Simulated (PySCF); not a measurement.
Gas-phase reaction: 3 GaBr + 2 CF2 = GaBr3 + 2 GaF + 2 CF

Energies from PySCF, thermal terms from the rigid-rotor harmonic-oscillator model, ideal gas at 1 bar. † marks an energy on the PBE0/def2-TZVP geometry and frequencies; other levels use their own. 6-31G* has spherical d functions here. Open shells (unrestricted): CF (multiplicity 2, electronic degeneracy 4); the rest are closed-shell singlets. Spin-orbit splitting is ignored; it lowers the true energy and changes the entropy of CF. B3LYP is the form with VWN-RPA correlation. Br, Ga: all electrons, no relativistic terms. The harmonic model lacks anharmonicity and excited electronic states, which grow with temperature; levels with a mode under 35 cm⁻¹ are left out. Soft modes under 120 cm⁻¹ make the harmonic entropy rough for GaBr3.

| level | ΔE electronic, kJ | ΔH°(298 K), kJ | ΔS°(298 K), J/K | ΔG°(600 K), kJ |
|---|---|---|---|---|
| B3LYP/6-31G* | 231 | 224 | 5 | 219 |
| BLYP/def2-TZVP† | 211 | 204 | 6 | 199 |
| PBE/def2-TZVP† | 222 | 215 | 6 | 210 |
| PBE0/def2-QZVP† | 186 | 180 | 6 | 174 |
| PBE0/def2-SVP† | 215 | 208 | 6 | 203 |
| LDA/def2-TZVP† | 273 | 266 | 6 | 261 |
| ωB97M-V/def2-TZVP† | 199 | 192 | 6 | 187 |
| ωB97X-V/def2-TZVP† | 164 | 157 | 6 | 152 |
ΔH° is lowest at ωB97X-V/def2-TZVP† and highest at LDA/def2-TZVP†. No reference value is set beside these.
